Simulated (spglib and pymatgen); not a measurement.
This cell was written in a non-standard basis with a shifted origin.

```cif
data_Al4PrY
_chemical_formula_sum 'Al4 Pr1 Y1'
_space_group_name_H-M_alt 'P 1'
_space_group_IT_number 1
_cell_length_a 9.74685
_cell_length_b 5.62735
_cell_length_c 7.95827
_cell_angle_alpha 45.000
_cell_angle_beta 35.264
_cell_angle_gamma 30.000
loop_
_space_group_symop_operation_xyz
  'x, y, z'
loop_
_atom_site_label
_atom_site_type_symbol
_atom_site_fract_x
_atom_site_fract_y
_atom_site_fract_z
_atom_site_occupancy
Al1 Al 0.01187 0.48959 0.33807 1
Al2 Al 0.51215 0.48903 0.33807 1
Al3 Al 0.01187 0.98931 0.83835 1
Al4 Al 0.51215 0.98931 0.33807 1
Pr1 Pr 0.76201 0.98931 0.71314 1
Y1 Y 0.26201 0.98931 0.96314 1
```

Problem. Reduce this cell to its standard setting and name the space group.

Solution. Cubic, point group -43m, Pearson symbol cF24; the primitive cell holds 6 atoms. Sites, in one of the equivalent choices of origin:

Space group F-43m (No. 216); a = b = c = 7.9583 Å, α = β = γ = 90.00°

| atom | site | symmetry | x | y | z |
|---|---|---|---|---|---|
| Pr | 4d | -43m | 0.7500 | 0.7500 | 0.7500 |
| Y | 4a | -43m | 0.0000 | 0.0000 | 0.0000 |
| Al | 16e | .3m | 0.3749 | 0.3749 | 0.3749 |

Structure: Materials Project mp-1219708, relaxed with DFT. By spglib and pymatgen, symprec 0.01 Å.
